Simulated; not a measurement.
Checking a run of the unnamed code on HfO2 (Pca2_1, 12 atoms in the cell). The aim is a self-consistent single point with DFT, PBE, plane waves, PAW files.

Cell that was meant: a = 5.3579 Å, b = 5.1623 Å, c = 5.1715 Å, α = 90.00°, β = 90.00°, γ = 90.00°.

Part of the input:

Input for the unnamed code:
```yaml
    - [0.000000, 5.162299, 0.000000]
    - [0.000000, 0.000000, 5.171467]
  atoms:
    - { symbol: Hf, position: [0.160736, 1.378334, 1.292867] }
    - { symbol: Hf, position: [5.197136, 3.783965, 3.878600] }
    - { symbol: Hf, position: [2.839672, 3.783965, 1.292867] }
    - { symbol: Hf, position: [2.518200, 1.378334, 3.878600] }
    - { symbol: O, position: [1.934192, 0.351036, 0.548176] }
    - { symbol: O, position: [3.423680, 4.811263, 3.133909] }
    - { symbol: O, position: [4.613128, 4.811263, 0.548176] }
    - { symbol: O, position: [0.744744, 0.351036, 3.133909] }
    - { symbol: O, position: [1.226953, 2.772155, 0.000000] }
    - { symbol: O, position: [4.130919, 2.390144, 2.585734] }
    - { symbol: O, position: [3.905889, 2.390144, 0.000000] }
    - { symbol: O, position: [1.451983, 2.772155, 2.585734] }
kpoints:
  mp_grid: { grid: [3, 3, 3] }
hamiltonian:
```

Output, abridged:

```
WARN basis.ecutwfc = 420 eV, the default
WARN dft: RAYON_NUM_THREADS=1 ignored (pool sized by the plan → 1); use --threads N
   [... lines left out ...]
Symmetry: 1 space group operations
Space group: P1 (ITA 1), of the structure as read, at distance tolerance 5.2e-5 Å
k-points: 14 of 27 (time reversal used)
Initial density: superposition of atomic densities (chi_scale 0.1, normalization cell, long waves kept (reshape's long-wave potential 0.09 eV rms))
Initial wavefunctions: pseudopotential atomic-orbital guess
Eigensolver: davidson
Functional: x = pbe(κ = 0.804, μ = 0.2195149727645171), c = pbe(β = 0.06672455060314922)
SCF iter   1: F=—  HF=-67006.731607 eV  |F-HF|=—  |Δ(HF+E_count)|=         —  Δρ=3.16e-1  dr2=2.24e2  ethr=3.10e-3  ⟨swp⟩=9.9  Hψ=6774  notcnv=0  defer=1
all-band conjugate gradients solve this SCF's bands
preconditioner: auto → LDOS
SCF iter   2: F=—  HF=-66996.220051 eV  |F-HF|=—  |Δ(HF+E_count)|=    1.05e1  Δρ=2.19e-1  dr2=6.78e1  ethr=3.10e-3  ⟨swp⟩=6.6  Hψ=6885  notcnv=0  defer=33
   [... lines left out ...]
SCF iter  12: F=—  HF=-66976.612437 eV  |F-HF|=—  |Δ(HF+E_count)|=   2.45e-4  Δρ=4.05e-5  dr2=1.75e-6  ethr=1.09e-8  ⟨swp⟩=2.6  Hψ=2454  notcnv=0  defer=34
SCF iter  13: F=—  HF=-66976.612437 eV  |F-HF|=—  |Δ(HF+E_count)|=   1.60e-7  Δρ=1.56e-5  dr2=4.87e-7  ethr=1.15e-9  ⟨swp⟩=3.4  Hψ=2951  notcnv=0  defer=34
SCF iter  14: F=-66976.612437 eV  HF=-66976.612437 eV  |F-HF|=1.84e-8  |Δ(HF+E_count)|=   3.41e-8  Δρ=5.56e-6  dr2=5.60e-8  ethr=6.58e-11  ⟨swp⟩=21.4  Hψ=10484  notcnv=0
SCF 1 converged in 14 iterations: F = -66976.612437 eV  dr2 = 5.60e-8
Free energy (F): -66976.612437 eV
Internal energy: -66976.414651 eV  (E = F + TS)
E sigma→0 (E₀):  -66976.513544 eV
Entropy (-TS):   -0.197786 eV (-16.482 meV/atom)
Fermi energy:    15.600416 eV
--- Forces (eV/Å), atoms counted from 1 ---
  atom   1  Hf    10.81059080    -3.52743998   -31.09550344
  atom   2  Hf  -616.34458799   235.41078036 -2407.49638932
  atom   3  Hf     0.29534437     2.08203645    -3.07310428
  atom   4  Hf    -4.28171059    -0.87715917    -6.38552130
  atom   5  O    -29.72023293    -5.66796790    -0.62031926
  atom   6  O     31.05390542     5.18562640    18.65956681
  atom   7  O     76.60583914    19.15389399   -16.81459371
   [... lines left out ...]
  atom  12  O    -76.99506193   -18.95604225    17.38518846
--- Stress (GPa, compression-positive) ---
      317.173930     -11.455559     407.752088
      -11.455573      39.582918    -165.924447
      407.752175    -165.924420    1824.023718
  P = ⅓ Tr σ = 726.9269 GPa (7269.269 kbar)
  The stress holds the Pulay correction. Without it, at fixed plane waves, as pw.x and ABINIT print it: P = 714.2040 GPa
```

Problem. Is anything amiss in this input, and did it matter?

Solution. The run is not sound. The fault is fractional and Cartesian coordinates mixed up. Numbers meant as fractions of the cell vectors were read as lengths, or the reverse, so the atoms sit in the wrong places. To fix it, make label and numbers agree, by changing either. The run converged in 14 iterations without an error; against the sound input the free energy rises by 39.4 eV/atom, the pressure goes from -9.67 to 726.9 GPa, the largest force goes from 0.414 to 2496 eV/Å and no clean gap remains on the mesh (levels overlap or are partly filled), against 4.22 eV before.

An input that runs soundly differs in these lines (not the only fix; some lines may just follow from the change or write a value another way):
```diff
-    - { symbol: Hf, position: [0.160736, 1.378334, 1.292867] }
-    - { symbol: Hf, position: [5.197136, 3.783965, 3.878600] }
-    - { symbol: Hf, position: [2.839672, 3.783965, 1.292867] }
-    - { symbol: Hf, position: [2.518200, 1.378334, 3.878600] }
-    - { symbol: O, position: [1.934192, 0.351036, 0.548176] }
-    - { symbol: O, position: [3.423680, 4.811263, 3.133909] }
-    - { symbol: O, position: [4.613128, 4.811263, 0.548176] }
-    - { symbol: O, position: [0.744744, 0.351036, 3.133909] }
-    - { symbol: O, position: [1.226953, 2.772155, 0.000000] }
-    - { symbol: O, position: [4.130919, 2.390144, 2.585734] }
-    - { symbol: O, position: [3.905889, 2.390144, 0.000000] }
-    - { symbol: O, position: [1.451983, 2.772155, 2.585734] }
+    - { symbol: Hf, position: [0.030000, 0.267000, 0.250000] }
+    - { symbol: Hf, position: [0.970000, 0.733000, 0.750000] }
+    - { symbol: Hf, position: [0.530000, 0.733000, 0.250000] }
+    - { symbol: Hf, position: [0.470000, 0.267000, 0.750000] }
+    - { symbol: O, position: [0.361000, 0.068000, 0.106000] }
+    - { symbol: O, position: [0.639000, 0.932000, 0.606000] }
+    - { symbol: O, position: [0.861000, 0.932000, 0.106000] }
+    - { symbol: O, position: [0.139000, 0.068000, 0.606000] }
+    - { symbol: O, position: [0.229000, 0.537000, 0.000000] }
+    - { symbol: O, position: [0.771000, 0.463000, 0.500000] }
+    - { symbol: O, position: [0.729000, 0.463000, 0.000000] }
+    - { symbol: O, position: [0.271000, 0.537000, 0.500000] }
```

With that input, the run converged in 11 iterations: free energy E − TS (on the zero of these files) -67449.5715 eV; top of the valence band (on the code's own zero) 12.62 eV; gap on the k-point mesh 4.22 eV; pressure -9.67 GPa; largest force (vector length) 0.414 eV/Å (DFT, PBE, plane waves, PAW files).

On the sound input: the starting cell was generated: these elements placed on a structure prototype, without a prior relaxation; it need not be a known phase or ordering of this composition. Its lattice was rescaled by a random factor within 2.5 % of one. Spin-orbit coupling is off. With a pressure of about -10 GPa the cell is away from its equilibrium volume at this level. The unnamed code's pressure includes its estimate of the finite-basis (Pulay) stress.
